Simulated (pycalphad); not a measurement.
Computed with pycalphad from the COST 507 light-alloy database (1999), at 1 atm. The database dates from 1999; later assessments differ in places, in temperatures and in the compounds included. Phase fractions are per mole of atoms.

**Question.** Give the equilibrium state of Mg-7.64Al-0.54Cu (at.%) at 425 K.

**Answer.** HCP_A3, fraction 0.863, with 1.7 Al, <0.01 Cu at.%; ALMG_GAMMA, fraction 0.084, with 41.4 Al, no Cu at.%; TAU, fraction 0.054, with 50.0 Al, 10.0 Cu at.%.

**Question.** Give the equilibrium state of Mg-7.64Al-0.54Cu (at.%) at 800 K.

**Answer.** HCP_A3, fraction 0.785, with 4.7 Al, <0.01 Cu at.%; LIQUID, fraction 0.215, with 18.3 Al, 2.5 Cu at.%.

Database names, with the compositions (at.%) that they take in these runs: TAU: Al 48-50 Mg 40 Cu 10; ALMG_GAMMA: Mg 59 Al 41. HCP_A3 is hcp. An entry "none" or "no" means that the model of the phase leaves that element out.
